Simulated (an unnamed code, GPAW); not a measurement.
# Dielectric function and optical constants of CaCdHgAs2 (model structure)

Aim: the dielectric function of CaCdHgAs2 (model structure), and the optical constants that follow from it. The structure is a model built here, which may or may not match a known phase. It was built so: 1 of the 2 Cd atoms of the cell replaced by Hg in the P-3m1 structure of CaCd2As2. The cell is first relaxed with the unnamed code.

Method: DFT, PBE, plane-wave PAW (GPAW data sets), scalar-relativistic, RPA, optical limit, in GPAW 26.7.0.

### Step 1. The structure

Symmetry: P3m1, No. 156, trigonal system. Conventional cell: a = 4.323 Å, b = 4.323 Å, c = 7.073 Å, α = 90.00°, β = 90.00°, γ = 120.00°. Nearest to Hg lie 4 As at 2.66 to 2.79 Å. Nearest to Cd lie 4 As at 2.66 to 2.79 Å. As has 3 Cd at 2.66 Å and 1 Hg at 2.79 Å and 3 Ca at 3.01 Å nearest. Nearest to As lie 3 Hg at 2.66 Å and 1 Cd at 2.79 Å and 3 Ca at 3.01 Å. Ca has 6 As at 3.01 Å nearest. 1 of the 2 Cd atoms of the cell replaced by Hg in the P-3m1 structure of CaCd2As2. Farther neighbours are not listed.

### Step 2. Relaxation

The structure was built or cut out here, so it is relaxed before any spectrum is computed.

This step: DFT, PBE, plane-wave PAW, default files, scalar-relativistic, relaxation (unnamed code).

File input.yaml:

```yaml
crystal:
  lattice:
    - [4.3234461513, 2.9e-09, 0.0]
    - [-2.1617230781, 3.7442141975, 0.0]
    - [0.0, 0.0, 7.07347692]
  atoms:
    - { symbol: Hg, position: [0.6666666667, 0.3333333333, 0.3669] }
    - { symbol: Cd, position: [0.3333333333, 0.6666666667, 0.6331] }
    - { symbol: As, position: [0.6666666667, 0.3333333333, 0.7618] }
    - { symbol: As, position: [0.3333333333, 0.6666666667, 0.2382] }
    - { symbol: Ca, position: [0.0, 0.0, 0.0] }
kpoints:
  mp_grid: { grid: [6, 6, 3] }
scf:
  occupations: { method: fermi_dirac, width: 0.05 }
hamiltonian:
  xc: pbe
output:
  forces: true
  stress: true
relax:
  f_tol: 0.02
  max_steps: 50
  cell: {}
```

Command:

```console
$ dft run input.yaml --threads 1 --pin off --max-ram 4096MiB --backend cpu --events-out ev --progress --plain --runs-dir out
```

Numbers of over 12 decimals in the logs are rounded to 6 here.

What it wrote:

```text
Engine: dft, aarch64-unknown-linux-gnu
Pseudopotentials: kind: paw
Pseudopotential: Hg, paw, valence charge 20, recommended cutoff 420 eV (normal), Hg.paw
Pseudopotential: Cd, paw, valence charge 20, recommended cutoff 420 eV (normal), Cd.paw
Pseudopotential: As, paw, valence charge 15, recommended cutoff 420 eV (normal), As.paw
Pseudopotential: Ca, paw, valence charge 10, recommended cutoff 420 eV (normal), Ca.paw
Functional definition: PBE
  parameter kappa = 0.804
  parameter beta = 0.066725
  exchange = pbe_x(kappa = kappa, mu = beta*pi^2/3)
  correlation = pbe_c(beta = beta)
Crystal: 5 atoms, lattice volume = 114.505 Å³
Basis set: ecut = 420 eV, 2249 PW (Γ), exchange–correlation on 60×60×96 points (8 copies of the dense FFT grid, shifted against one another)
Bands: 48, of which v1, the nominal top of the filled ones, is band 40 counted from 1 (39 counted from 0)
Symmetry: 6 space group operations
Space group: P3m1 (ITA 156), of the structure as read, at distance tolerance 4.9e-5 Å
k-points: 17 of 108 (time reversal used)
Non-local potential: Hg, projectors of the file, l = 0: 3, l = 1: 2, l = 2: 2, l = 3: 1
Non-local potential: Cd, projectors of the file, l = 0: 3, l = 1: 2, l = 2: 2, l = 3: 1
Non-local potential: As, projectors of the file, l = 0: 2, l = 1: 2, l = 2: 3, l = 3: 1
Non-local potential: Ca, projectors of the file, l = 0: 3, l = 1: 2, l = 2: 2
PAW form: soft (Blöchl's): semilocal exchange-correlation on the pseudo side does not see the compensation charge
PAW one-centre angular grid: Hg, 590 points (default); XC on 64 Gauss nodes
PAW one-centre angular grid: Cd, 590 points (default); XC on 64 Gauss nodes
PAW one-centre angular grid: As, 590 points (default); XC on 64 Gauss nodes
PAW one-centre angular grid: Ca, 110 points (default); XC on 64 Gauss nodes
Initial density: superposition of atomic densities (neutral atoms: chi_scale 0, normalization atom), corrected by the library's trained network
Initial wavefunctions: pseudopotential atomic-orbital guess
Functional: x = pbe(κ = 0.804, μ = 0.219515), c = pbe(β = 0.066725)
SCF iter   1: F=—  HF=-33599.237839 eV  |F-HF|=—  |Δ(HF+E_count)|=         —  Δρ=1.99e-3  dr2=1.04e-2  ethr=1.77e-3  ⟨swp⟩=8.1  Hψ=3232  notcnv=0  defer=1
preconditioner: auto → Kerker (q_TF=auto, 2.570 Å⁻¹)  [metal: Δε(μ)=0.059 eV  Ē_g=12.226 eV  σ=0.050 eV  W_gap=0.29  n_scr=34 (ndim 8)  ℏωp=22.5 eV  f_vac=0.036  D(μ)=0.40/eV (n_scr^D=0)]
SCF iter   2: F=—  HF=-33599.238342 eV  |F-HF|=—  |Δ(HF+E_count)|=   5.03e-4  Δρ=1.20e-3  dr2=3.51e-3  ethr=1.30e-5  ⟨swp⟩=2.1  Hψ=1221  notcnv=0  defer=7
SCF iter   3: F=—  HF=-33599.238056 eV  |F-HF|=—  |Δ(HF+E_count)|=   2.86e-4  Δρ=4.17e-4  dr2=6.03e-4  ethr=4.38e-6  ⟨swp⟩=2.0  Hψ=916  notcnv=0  defer=7
SCF iter   4: F=—  HF=-33599.238040 eV  |F-HF|=—  |Δ(HF+E_count)|=   1.65e-5  Δρ=2.13e-4  dr2=1.70e-4  ethr=7.53e-7  ⟨swp⟩=2.0  Hψ=868  notcnv=0  defer=7
SCF iter   5: F=—  HF=-33599.238033 eV  |F-HF|=—  |Δ(HF+E_count)|=   6.53e-6  Δρ=8.56e-5  dr2=2.70e-5  ethr=2.13e-7  ⟨swp⟩=2.0  Hψ=872  notcnv=0  defer=7
SCF iter   6: F=—  HF=-33599.238003 eV  |F-HF|=—  |Δ(HF+E_count)|=   2.97e-5  Δρ=3.84e-5  dr2=4.64e-6  ethr=3.38e-8  ⟨swp⟩=2.0  Hψ=1319  notcnv=0  defer=7
SCF iter   7: F=—  HF=-33599.238004 eV  |F-HF|=—  |Δ(HF+E_count)|=   6.03e-8  Δρ=1.92e-5  dr2=9.89e-7  ethr=5.80e-9  ⟨swp⟩=2.0  Hψ=1319  notcnv=0  defer=7
SCF iter   8: F=—  HF=-33599.238004 eV  |F-HF|=—  |Δ(HF+E_count)|=   3.11e-7  Δρ=1.04e-5  dr2=2.62e-7  ethr=1.24e-9  ⟨swp⟩=2.0  Hψ=1319  notcnv=0  defer=7
SCF iter   9: F=-33599.238004 eV  HF=-33599.238004 eV  |F-HF|=1.05e-9  |Δ(HF+E_count)|=   1.05e-7  Δρ=4.09e-6  dr2=3.70e-8  ethr=1.25e-10  ⟨swp⟩=4.0  Hψ=2581  notcnv=0
SCF 1 converged in 9 iterations: F = -33599.238004 eV  dr2 = 3.70e-8
  greatest PAW one-centre occupation: 1.000 electrons in one spin orbital (limit 2), on the Hg atom at site 0 (counted from 0), in its partial waves of l = 0
relax step   1: F+E_penalty+E_count = -33599.23800393 eV  Δ(F+E_penalty+E_count) = +0.000e0 eV  max|allowed force component| = 5.943e-1 eV/Å  Δτ_max = 0.0000 Å  P = +6.087 GPa  Ω = 114.505 Å³  (9 SCF iters, dr2 threshold 1.00e-7 eV, accepted)
Crystal: 5 atoms, lattice volume = 129.282 Å³
Basis set: ecut = 420 eV, 2539 PW (Γ), exchange–correlation on 60×60×96 points (8 copies of the dense FFT grid, shifted against one another)
Initial density: handed on by an earlier stage of this run
Initial wavefunctions: those handed on with the density
iter 1 solved again at ethr=8.07e-4 eV; its pass at ethr=3.10e-3 eV (dr2=6.46e-1 eV) is discarded
SCF iter   1: F=—  HF=-33599.527919 eV  |F-HF|=—  |Δ(HF+E_count)|=         —  Δρ=1.07e-2  dr2=6.49e-1  ethr=8.07e-4  ⟨swp⟩=1.4  Hψ=4415  notcnv=0
preconditioner: auto → Resta (q_TF=auto, 2.519 Å⁻¹)  ε∞=4.1  [insulator: Δε(μ)=0.166 eV  Ē_g=11.927 eV  σ=0.050 eV  W_gap=0.55  n_scr=34 (ndim 8)  ℏωp=21.2 eV  f_vac=0.056  D(μ)=0.37/eV (n_scr^D=0)  ε∞_Penn≈4.1]
SCF iter   2: F=—  HF=-33599.395589 eV  |F-HF|=—  |Δ(HF+E_count)|=   1.32e-1  Δρ=4.02e-3  dr2=4.68e-2  ethr=8.07e-4  ⟨swp⟩=3.2  Hψ=1246  notcnv=0  defer=1
SCF iter   3: F=—  HF=-33599.388000 eV  |F-HF|=—  |Δ(HF+E_count)|=   7.59e-3  Δρ=1.69e-3  dr2=3.83e-3  ethr=5.85e-5  ⟨swp⟩=2.4  Hψ=1230  notcnv=0  defer=23
SCF iter   4: F=—  HF=-33599.388513 eV  |F-HF|=—  |Δ(HF+E_count)|=   5.12e-4  Δρ=5.05e-4  dr2=5.20e-4  ethr=4.79e-6  ⟨swp⟩=2.1  Hψ=1339  notcnv=0  defer=23
SCF iter   5: F=—  HF=-33599.388282 eV  |F-HF|=—  |Δ(HF+E_count)|=   2.30e-4  Δρ=2.32e-4  dr2=1.33e-4  ethr=6.50e-7  ⟨swp⟩=2.0  Hψ=1334  notcnv=0  defer=23
SCF iter   6: F=—  HF=-33599.388334 eV  |F-HF|=—  |Δ(HF+E_count)|=   5.14e-5  Δρ=9.76e-5  dr2=1.82e-5  ethr=1.67e-7  ⟨swp⟩=2.0  Hψ=1187  notcnv=0  defer=25
SCF iter   7: F=—  HF=-33599.388349 eV  |F-HF|=—  |Δ(HF+E_count)|=   1.56e-5  Δρ=3.66e-5  dr2=2.55e-6  ethr=2.27e-8  ⟨swp⟩=2.0  Hψ=1443  notcnv=0  defer=25
SCF iter   8: F=—  HF=-33599.388353 eV  |F-HF|=—  |Δ(HF+E_count)|=   4.05e-6  Δρ=2.01e-5  dr2=6.45e-7  ethr=6.25e-10  ⟨swp⟩=5.0  Hψ=3046  notcnv=0
SCF iter   9: F=-33599.388354 eV  HF=-33599.388354 eV  |F-HF|=5.82e-8  |Δ(HF+E_count)|=   3.78e-7  Δρ=4.73e-6  dr2=4.29e-8  ethr=6.25e-10  ⟨swp⟩=4.0  Hψ=2892  notcnv=0
SCF 2 converged in 9 iterations: F = -33599.388354 eV  dr2 = 4.29e-8
relax step   2: F+E_penalty+E_count = -33599.38835386 eV  Δ(F+E_penalty+E_count) = -1.503e-1 eV  max|allowed force component| = 3.920e-1 eV/Å  Δτ_max = 0.1125 Å  P = -1.771 GPa  Ω = 129.282 Å³  energy of the carried Pulay correction = -3.204e-3 eV  (9 SCF iters, dr2 threshold 5.00e-7 eV, accepted)
Crystal: 5 atoms, lattice volume = 126.315 Å³
Basis set: ecut = 420 eV, 2503 PW (Γ), exchange–correlation on 60×60×96 points (8 copies of the dense FFT grid, shifted against one another)
iter 1 solved again at ethr=3.24e-5 eV; its pass at ethr=3.10e-3 eV (dr2=2.59e-2 eV) is discarded
SCF iter   1: F=—  HF=-33599.445620 eV  |F-HF|=—  |Δ(HF+E_count)|=         —  Δρ=3.31e-3  dr2=2.63e-2  ethr=3.24e-5  ⟨swp⟩=1.8  Hψ=3597  notcnv=0
preconditioner: auto → Resta (q_TF=auto, 2.528 Å⁻¹)  ε∞=5.4  [insulator: Δε(μ)=0.169 eV  Ē_g=9.457 eV  σ=0.050 eV  W_gap=0.59  n_scr=34 (ndim 8)  ℏωp=19.8 eV  f_vac=0.045  D(μ)=0.28/eV (n_scr^D=0)  ε∞_Penn≈5.4]
SCF iter   2: F=—  HF=-33599.440314 eV  |F-HF|=—  |Δ(HF+E_count)|=   5.31e-3  Δρ=1.53e-3  dr2=3.45e-3  ethr=3.24e-5  ⟨swp⟩=2.0  Hψ=1047  notcnv=0
SCF iter   3: F=—  HF=-33599.439766 eV  |F-HF|=—  |Δ(HF+E_count)|=   5.48e-4  Δρ=4.07e-4  dr2=2.01e-4  ethr=4.31e-6  ⟨swp⟩=2.4  Hψ=1200  notcnv=0
SCF iter   4: F=—  HF=-33599.439785 eV  |F-HF|=—  |Δ(HF+E_count)|=   1.90e-5  Δρ=1.18e-4  dr2=3.08e-5  ethr=2.51e-7  ⟨swp⟩=2.0  Hψ=1388  notcnv=0
SCF iter   5: F=—  HF=-33599.439780 eV  |F-HF|=—  |Δ(HF+E_count)|=   5.00e-6  Δρ=5.07e-5  dr2=6.35e-6  ethr=3.85e-8  ⟨swp⟩=2.0  Hψ=1366  notcnv=0
SCF iter   6: F=—  HF=-33599.439783 eV  |F-HF|=—  |Δ(HF+E_count)|=   3.24e-6  Δρ=2.40e-5  dr2=1.06e-6  ethr=7.94e-9  ⟨swp⟩=2.0  Hψ=1343  notcnv=0
SCF iter   7: F=-33599.439785 eV  HF=-33599.439785 eV  |F-HF|=1.73e-7  |Δ(HF+E_count)|=   1.44e-6  Δρ=1.00e-5  dr2=1.70e-7  ethr=6.25e-10  ⟨swp⟩=4.3  Hψ=2930  notcnv=0
SCF 3 converged in 7 iterations: F = -33599.439785 eV  dr2 = 1.70e-7
relax step   3: F+E_penalty+E_count = -33599.43978504 eV  Δ(F+E_penalty+E_count) = -5.143e-2 eV  max|allowed force component| = 1.038e-1 eV/Å  Δτ_max = 0.0522 Å  P = -0.480 GPa  Ω = 126.315 Å³  energy of the carried Pulay correction = -2.592e-3 eV  (7 SCF iters, dr2 threshold 5.00e-7 eV, accepted)
[...]
relax step   4: F+E_penalty+E_count = -33599.44388021 eV  Δ(F+E_penalty+E_count) = -4.095e-3 eV  max|allowed force component| = 4.065e-2 eV/Å  Δτ_max = 0.0215 Å  P = +0.148 GPa  Ω = 124.878 Å³  energy of the carried Pulay correction = -2.290e-3 eV  (6 SCF iters, dr2 threshold 5.00e-7 eV, accepted)
[...]
relax step   5: F+E_penalty+E_count = -33599.44411077 eV  Δ(F+E_penalty+E_count) = -2.306e-4 eV  max|allowed force component| = 1.680e-2 eV/Å  Δτ_max = 0.0117 Å  P = +0.013 GPa  Ω = 125.087 Å³  energy of the carried Pulay correction = -2.334e-3 eV  (6 SCF iters, dr2 threshold 1.03e-7 eV, accepted)
[...]
relax step   6: F+E_penalty+E_count = -33599.44423083 eV  Δ(F+E_penalty+E_count) = -1.201e-4 eV  max|allowed force component| = 2.721e-3 eV/Å  Δτ_max = 0.0050 Å  P = +0.000 GPa  Ω = 125.158 Å³  energy of the carried Pulay correction = -2.349e-3 eV  (6 SCF iters, dr2 threshold 6.79e-9 eV, accepted)
Basis set: ecut = 420 eV, 2479 PW (Γ), exchange–correlation on 60×60×100 points (8 copies of the dense FFT grid, shifted against one another)
Initial wavefunctions: pseudopotential atomic-orbital guess (no wavefunctions were taken with the density)
iter 1 solved again at ethr=8.52e-7 eV; its pass at ethr=3.10e-3 eV (dr2=6.82e-4 eV) is discarded
SCF iter   1: F=—  HF=-33599.445630 eV  |F-HF|=—  |Δ(HF+E_count)|=         —  Δρ=2.52e-4  dr2=6.39e-6  ethr=8.52e-7  ⟨swp⟩=2.9  Hψ=5154  notcnv=0
preconditioner: auto → Resta (q_TF=auto, 2.532 Å⁻¹)  ε∞=5.3  [insulator: Δε(μ)=0.218 eV  Ē_g=9.551 eV  σ=0.050 eV  W_gap=0.72  n_scr=34 (ndim 8)  ℏωp=19.9 eV  f_vac=0.045  D(μ)=0.21/eV (n_scr^D=0)  ε∞_Penn≈5.3]
SCF iter   2: F=—  HF=-33599.446196 eV  |F-HF|=—  |Δ(HF+E_count)|=   5.66e-4  Δρ=1.26e-4  dr2=1.65e-6  ethr=7.98e-9  ⟨swp⟩=2.0  Hψ=1482  notcnv=0
SCF iter   3: F=—  HF=-33599.446393 eV  |F-HF|=—  |Δ(HF+E_count)|=   1.98e-4  Δρ=2.83e-5  dr2=9.59e-8  ethr=2.07e-9  ⟨swp⟩=2.0  Hψ=1115  notcnv=0
SCF iter   4: F=—  HF=-33599.446402 eV  |F-HF|=—  |Δ(HF+E_count)|=   8.89e-6  Δρ=2.08e-6  dr2=2.66e-9  ethr=1.20e-10  ⟨swp⟩=2.0  Hψ=1343  notcnv=0
SCF iter   5: F=—  HF=-33599.446402 eV  |F-HF|=—  |Δ(HF+E_count)|=   6.55e-9  Δρ=7.63e-7  dr2=2.71e-10  ethr=3.32e-12  ⟨swp⟩=2.0  Hψ=1358  notcnv=0
SCF iter   6: F=—  HF=-33599.446402 eV  |F-HF|=—  |Δ(HF+E_count)|=   1.70e-9  Δρ=2.65e-7  dr2=5.59e-11  ethr=1.00e-12  ⟨swp⟩=4.0  Hψ=2711  notcnv=0
SCF iter   7: F=-33599.446402 eV  HF=-33599.446402 eV  |F-HF|=0.00e0  |Δ(HF+E_count)|=  1.16e-10  Δρ=6.06e-8  dr2=7.52e-12  ethr=1.00e-12  ⟨swp⟩=4.0  Hψ=2495  notcnv=0
SCF 7 converged in 7 iterations: F = -33599.446402 eV  dr2 = 7.52e-12
relax step   7: F+E_penalty+E_count = -33599.44640231 eV  Δ(F+E_penalty+E_count) = -2.171e-3 eV  max|allowed force component| = 2.755e-3 eV/Å  Δτ_max = 0.0000 Å  P = -0.005 GPa  Ω = 125.158 Å³  stress off target by 5.54e-3 GPa  SCF on the basis re-selected at this cell (its energy is not comparable with the rows above)  (7 SCF iters)
basis re-selected at this cell: Δ(F+E_penalty+E_count) = -2.171e-3 eV, ΔP = -0.005 GPa vs the last step (what re-selecting the basis moved, of the pressure what is left beyond the Pulay correction that the steps carried, after the strain that the cell walked since its last selection, with what the two solves' SCF thresholds leave and, on support functions, any second-order correction that the steps lacked; it is no measure of the basis error at this ecutwfc). The dense FFT grid was sized anew with the basis: this SCF ran on 30×30×50 points, the steps before it on 30×30×48, so part of this shift can come from that change (see relax.cell in the input reference). [rest of the remark cut]
SCF converged after 7 iterations
Free energy (F): -33599.446402 eV
Harris-Foulkes:  -33599.446402 eV  (|F-HF|=0.00e0)
Internal energy: -33599.444161 eV  (E = F + TS)
E sigma→0 (E₀):  -33599.445281 eV
Entropy (-TS):   -0.002242 eV (-0.448 meV/atom)
Fermi energy:    10.234071 eV
--- Per-component energies (eV) ---
  E_band       = -1524.074121
  E_kinetic    = 1591.719472
  E_local      = -11198.973942  (includes V_loc(G=0)·N_el)
  E_nonlocal   = -1172.800628
  E_hartree    = 5325.361130
  E_xc         = -693.440742
  E_vxc        = -814.528080  (∫ρ·V_xc dr)
  E_paw        = -18555.439123  (= ΣΔE_a)
  E_vpaw       = -580.214221  (= ΣTr[D̂ρ^β])
  E_aug_tail   = 0.000962  (compensation charges beyond the density's cutoff)
  E_ewald      = -8895.871291
  E_smearing   = -0.002242  (= −TS)
  E_closure    = -0.000000  (closes the sum)
  Σ components = -33599.446402   (vs F -33599.446402, Δ=0.00e0)
--- Forces (eV/Å), atoms counted from 1 ---
  atom   1  Hg     0.00000000    -0.00000000    -0.00146796
  atom   2  Cd    -0.00000000     0.00000000    -0.00083431
  atom   3  As     0.00000000    -0.00000000    -0.00008893
  atom   4  As     0.00000000     0.00000000    -0.00036321
  atom   5  Ca     0.00000000    -0.00000000     0.00275504
  max |Σ_I F_I| component: 6.34e-7 eV/Å
--- Stress (GPa, compression-positive) ---
       -0.005538       0.000000       0.000000
        0.000000      -0.005538       0.000000
        0.000000       0.000000      -0.003447
  P = ⅓ Tr σ = -0.0048 GPa (-0.048 kbar)
--- Relaxed structure (6 steps of the walk, 6 accepted, 1 SCFs on fresh bases) ---
  F+E_penalty+E_count = -33599.44640231 eV   max|allowed force component| = 2.755e-3 eV/Å   (the final SCF, on the basis selected at the relaxed cell)
  cell:  # Å, volume = 125.1579 Å³
    - [4.474211, 2.9643979785656394e-9, -3.731422327045237e-17]
    - [-2.237106, 3.874781, 1.8657111645987464e-17]
    - [-6.104882259510644e-17, 0, 7.219292]
  atoms:
    - { symbol: Hg, position: [0.666667, 0.333333, 0.358311] }
    - { symbol: Cd, position: [0.333333, 0.666667, 0.637378] }
    - { symbol: As, position: [0.666667, 0.333333, 0.768256] }
    - { symbol: As, position: [0.333333, 0.666667, 0.237148] }
    - { symbol: Ca, position: [3.306124390430375e-19, 0, -0.00109209] }
```

It took 70 s on 1 thread of Arm Neoverse V1, shared host; peak memory 0.41 GiB.

Step by step:

```csv
step,energy less that of the first step (eV),largest force component (eV/Å),pressure (GPa),volume (Å³)
1,0.0000,0.5943,6.09,114.50
2,-0.1504,0.3920,-1.77,129.28
3,-0.2018,0.1038,-0.48,126.32
4,-0.2059,0.0406,0.15,124.88
5,-0.2061,0.0168,0.01,125.09
6,-0.2062,0.0027,0.00,125.16
7*,-0.2084,0.0028,0.00,125.16
```

Relaxation steps marked * repeat the geometry before them on a plane-wave basis chosen anew for their cell, so energy and pressure can jump there.

The run keeps the 6 symmetry operations that it works with, so distortions that break them were not tested.

```csv
"conventional cell, symmetrised",before,after,change
a (Å),4.323,4.474,+3.5 %
b (Å),4.323,4.474,+3.5 %
c (Å),7.073,7.219,+2.1 %
volume (Å³/atom),22.90,25.03,+9.3 %
```

The atoms that moved most (Å, as changes of fractional coordinates times the final cell):

```csv
atom,dx,dy,dz,length
Hg1,0.000,0.000,-0.062,0.062
As3,0.000,0.000,0.047,0.047
Cd2,0.000,0.000,0.031,0.031
Ca5,0.000,0.000,-0.008,0.008
As4,0.000,0.000,-0.008,0.008
```

The relaxed structure:

```xyz
5
Lattice="4.4742 0.0000 0.0000 -2.2371 3.8748 0.0000 0.0000 0.0000 7.2193" Properties=species:S:1:pos:R:3 pbc="T T T"
Hg    2.2371    1.2916    2.5868
Cd    0.0000    2.5832    4.6014
As    2.2371    1.2916    5.5463
As    0.0000    2.5832    1.7120
Ca    0.0000    0.0000   -0.0079
```

The relaxation ends with a largest force component of 0.0028 eV/Å and a pressure of 0.00 GPa.

(Part 1 of 3 ends here.)

[Machine, clock and banner lines and Python warnings are left out of the logs.]

[Logs are printed without paths, hosts, clocks, repeated set-up lines and the standing remarks that a program may print on its own settings, such as how far it seeks lower states.]

[Hosts, paths, dates, database ids (printed as entryN), source tags and the programs' standing remarks are cut or masked in the printed files.]
